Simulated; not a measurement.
Breaking the Al1–F2 bond in AlF (multiplicity 1 held). Energies count from the point at 1.672 Å.


U- levels take the lowest unrestricted solution at each point, which mixes spins at long bonds. Active spaces are followed from rest. Curves can end on different states.

Frozen-core correlation.

Programs: an electronic-structure code.

### Question
Predict the energy at R = 6.686 Å from U-MP2/cc-pV(D+d)Z.

### Answer
6.63 eV

### Question
What energy at R = 6.686 Å does CASSCF(10,8)/cc-pV(D+d)Z give?

### Answer
6.71 eV

### Question
Give the energy at R = 6.686 Å at the level FIC-MRCISD+Q on CASSCF(10,8)/cc-pV(D+d)Z.

### Answer
6.29 eV

Doubts at one or more of the structures used: a spin-contaminated determinant (U-MP2/cc-pV(D+d)Z).
